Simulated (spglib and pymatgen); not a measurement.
Space group P6₃/mmc (No. 194); a = 4.019 Å, b = 4.019 Å, c = 14.196 Å, α = 90.00°, β = 90.00°, γ = 120.00°

| atom | site | symmetry | x | y | z |
|---|---|---|---|---|---|
| Sr | 2b | -6m2 | 0.0000 | 0.0000 | 0.2500 |
| Ni | 2a | -3m. | 0.0000 | 0.0000 | 0.0000 |
| Ni | 4f | 3m. | 0.3333 | 0.6667 | 0.0724 |
| Ge | 4f | 3m. | 0.6667 | 0.3333 | 0.0941 |

Q: Generate every atomic position in the conventional cell.

A: 12 atoms, in fractional coordinates:

```tsv
atom	x	y	z
Sr	0.0000	0.0000	0.2500
Sr	0.0000	0.0000	0.7500
Ni	0.0000	0.0000	0.0000
Ni	0.0000	0.0000	0.5000
Ni	0.3333	0.6667	0.0724
Ni	0.3333	0.6667	0.4276
Ni	0.6667	0.3333	0.5724
Ni	0.6667	0.3333	0.9276
Ge	0.3333	0.6667	0.5941
Ge	0.3333	0.6667	0.9059
Ge	0.6667	0.3333	0.0941
Ge	0.6667	0.3333	0.4059
```

Coordinates from mp-12521 of the Materials Project (computed, not measured). Worked out with spglib and pymatgen to 0.01 Å.
